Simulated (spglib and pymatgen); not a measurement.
**K2NaCuF6: one structure**

An unreduced description of a crystal follows.

```
K2NaCuF6
1.0
    4.18543     4.18543     8.37086
    0.00000     4.18543    -4.18543
    0.00000     8.37086     0.00000
Cu F K Na
1 6 2 1
Direct
  0.23820   0.37332   0.78030
  0.23820   0.37332   0.01077
  0.77726   0.45144   0.47171
  0.69914   0.29520   0.08889
  0.23820   0.37332   0.54983
  0.23820   0.91238   0.01077
  0.23820   0.83426   0.54983
  0.73820   0.87332   0.53030
  0.73820   0.87332   0.03030
  0.23820   0.37332   0.28030
```

Q: Find the space group, the conventional cell and the occupied Wyckoff positions.

A: Cubic, point group m-3m, Pearson symbol cF40; the primitive cell holds 10 atoms. Sites, in one of the equivalent choices of origin:

Space group Fm-3m (No. 225); a = 8.371 Å, b = 8.371 Å, c = 8.371 Å, α = 90.00°, β = 90.00°, γ = 90.00°

| atom | site | symmetry | x | y | z |
|---|---|---|---|---|---|
| K | 8c | -43m | 0.2500 | 0.2500 | 0.2500 |
| Na | 4b | m-3m | 0.5000 | 0.5000 | 0.5000 |
| Cu | 4a | m-3m | 0.0000 | 0.0000 | 0.0000 |
| F | 24e | 4m.m | 0.0000 | 0.0000 | 0.2305 |

The structure is the DFT-relaxed one (GGA, GGA+U or r2SCAN) of Materials Project entry mp-13797. (spglib and pymatgen; tolerance 0.01 Å.)
